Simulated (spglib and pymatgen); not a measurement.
**KCdF$_{3}$ in Pm-3m**

Space group Pm-3m (No. 221); a = 4.382 Å, b = 4.382 Å, c = 4.382 Å, α = 90.00°, β = 90.00°, γ = 90.00°

| atom | site | symmetry | x | y | z |
|---|---|---|---|---|---|
| K | 1a | m-3m | 0.0000 | 0.0000 | 0.0000 |
| Cd | 1b | m-3m | 0.5000 | 0.5000 | 0.5000 |
| F | 3c | 4/mm.m | 0.0000 | 0.5000 | 0.5000 |

In a 2×2×2 supercell of the conventional cell, repeated periodically, the F atom at (0.0000, 0.5000, 0.5000) of the first cell is removed; no atom relaxes.

Question: Which space group has the crystal after this change?

Answer: Tetragonal, point group 4/mmm (order 16, from 48), Pearson symbol tP39. Sites in one of the equivalent settings:

Space group P4/mmm (No. 123); a = 8.764 Å, b = 8.764 Å, c = 8.764 Å, α = 90.00°, β = 90.00°, γ = 90.00°

```json
[
 {"atom": "K", "site": "4j", "symmetry": "m.2m", "x": "0.2500", "y": "0.2500", "z": "0.0000"},
 {"atom": "K", "site": "4k", "symmetry": "m.2m", "x": "0.2500", "y": "0.2500", "z": "0.5000"},
 {"atom": "Cd", "site": "2g", "symmetry": "4mm", "x": "0.0000", "y": "0.0000", "z": "0.2500"},
 {"atom": "Cd", "site": "4i", "symmetry": "2mm.", "x": "0.0000", "y": "0.5000", "z": "0.2500"},
 {"atom": "Cd", "site": "2h", "symmetry": "4mm", "x": "0.5000", "y": "0.5000", "z": "0.2500"},
 {"atom": "F", "site": "2f", "symmetry": "mmm.", "x": "0.0000", "y": "0.5000", "z": "0.0000"},
 {"atom": "F", "site": "1c", "symmetry": "4/mmm", "x": "0.5000", "y": "0.5000", "z": "0.0000"},
 {"atom": "F", "site": "1b", "symmetry": "4/mmm", "x": "0.0000", "y": "0.0000", "z": "0.5000"},
 {"atom": "F", "site": "2e", "symmetry": "mmm.", "x": "0.0000", "y": "0.5000", "z": "0.5000"},
 {"atom": "F", "site": "1d", "symmetry": "4/mmm", "x": "0.5000", "y": "0.5000", "z": "0.5000"},
 {"atom": "F", "site": "8s", "symmetry": ".m.", "x": "0.0000", "y": "0.2500", "z": "0.2500"},
 {"atom": "F", "site": "8t", "symmetry": ".m.", "x": "0.2500", "y": "0.5000", "z": "0.2500"}
]
```

Coordinates from mp-10175 of the Materials Project (computed, not measured). Analysis: spglib and pymatgen, 0.01 Å.
